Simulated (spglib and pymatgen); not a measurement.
**Sc₆Pb₅: a form to analyse**

Space group Ibam (No. 72); a = 8.9613 Å, b = 19.3610 Å, c = 6.2555 Å, α = β = γ = 90.00°

```json
[
 {"atom": "Sc", "site": "8g", "symmetry": ".2.", "x": "0.0000", "y": "0.3050", "z": "0.2500"},
 {"atom": "Sc", "site": "8j", "symmetry": "..m", "x": "0.1118", "y": "0.1422", "z": "0.0000"},
 {"atom": "Sc", "site": "8j", "symmetry": "..m", "x": "0.2342", "y": "0.4402", "z": "0.0000"},
 {"atom": "Pb", "site": "8j", "symmetry": "..m", "x": "0.3991", "y": "0.0755", "z": "0.0000"},
 {"atom": "Pb", "site": "8j", "symmetry": "..m", "x": "0.3041", "y": "0.2935", "z": "0.0000"},
 {"atom": "Pb", "site": "4a", "symmetry": "222", "x": "0.0000", "y": "0.0000", "z": "0.2500"}
]
```

Problem. Compute the powder pattern for Fe Kα radiation (λ = 1.93735 Å).

Solution. Simulated powder pattern, Fe Kα, λ = 1.93735 Å (kinematic, ideal powder, no thermal factors, no anomalous dispersion; the 30 strongest lines at most, above 1 %, up to 2θ = 90°):

```
2θ (°)  I/Imax (%)          hkl
------  ----------  -----------
27.56           56        (220)
31.40           61        (211)
31.63           54        (150)
31.94          100        (141)
36.08           44        (002)
38.76           46        (112)
41.54           46        (161)
41.87           45        (330)
42.29           58        (132)
42.83           35        (251)
43.00           32        (170)
43.81           67        (321)
44.38           33        (202)
50.61           26        (242)
51.10           26        (062)
55.84           12        (361)
57.79           27        (431)
60.81           22        (082)
61.79           26        (352)
62.30           18        (143)
63.06           33  (291)+(451)
64.26           11        (402)
65.75           11        (510)
68.61           11        (163)
70.24           18        (323)
76.55           19        (004)
77.64           12     (2 10 2)
78.91           11        (392)
81.41           11        (433)
86.02           15  (293)+(453)
```

Structure: Materials Project mp-672313, relaxed with DFT. (spglib and pymatgen; tolerance 0.01 Å.)
